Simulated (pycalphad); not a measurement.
An equivalent pycalphad script:

```python
from pycalphad import Database, equilibrium, calculate, variables as v
import numpy as np
db = Database('COST507.tdb')
comps = ['TA', 'AL', 'VA']
phases = ['AL3M_D022', 'AL3TA2_H', 'AL3TA2_L', 'BCC_A2', 'FCC_A1', 'LIQUID', 'SIGMA']
eq = equilibrium(db, comps, phases, {v.X('AL'): 0.0052, v.T: np.arange(3050, 499, -100), v.P: 101325, v.N: 1}, output=['HM', 'SM'])
```

All values are pycalphad results on the COST 507 light-alloy database (1999) (1 atm), not direct measurements. No gas phase is included, though pure Al would boil below 2777 °C. The database dates from 1999; later assessments differ in places, in temperatures and in the compounds included. Phase fractions are per mole of atoms.

Results at three of the temperatures:

```
T = 2750.00 K, P = 101325 Pa, N = 1 mol of atoms
G = -214230 J/mol, H = 72808 J/mol, S = 104.38 J/(mol K)  (SER reference)
chemical potentials (J/mol): Ta -213810, Al -294573
phase             fraction      x(Ta)      x(Al)
BCC_A2              1.0000     0.9948     0.0052
```

```
T = 1650.00 K, P = 101325 Pa, N = 1 mol of atoms
G = -107956 J/mol, H = 37238 J/mol, S = 88.00 J/(mol K)  (SER reference)
chemical potentials (J/mol): Ta -107589, Al -178063
phase             fraction      x(Ta)      x(Al)
BCC_A2              1.0000     0.9948     0.0052
```

```
T = 1350.00 K, P = 101325 Pa, N = 1 mol of atoms
G = -82414 J/mol, H = 28436 J/mol, S = 82.11 J/(mol K)  (SER reference)
chemical potentials (J/mol): Ta -82061, Al -149851
phase             fraction      x(Ta)      x(Al)
BCC_A2              1.0000     0.9948     0.0052
```

Changes of the phase set, refined by bisection:

| T (°C) | phases above | phases below |
|---|---|---|
| 494.9 | bcc | bcc + SIGMA |

Database names, with the compositions (at.%) that they take in these runs: SIGMA: Ta 73 Al 27. BCC_A2 is bcc.
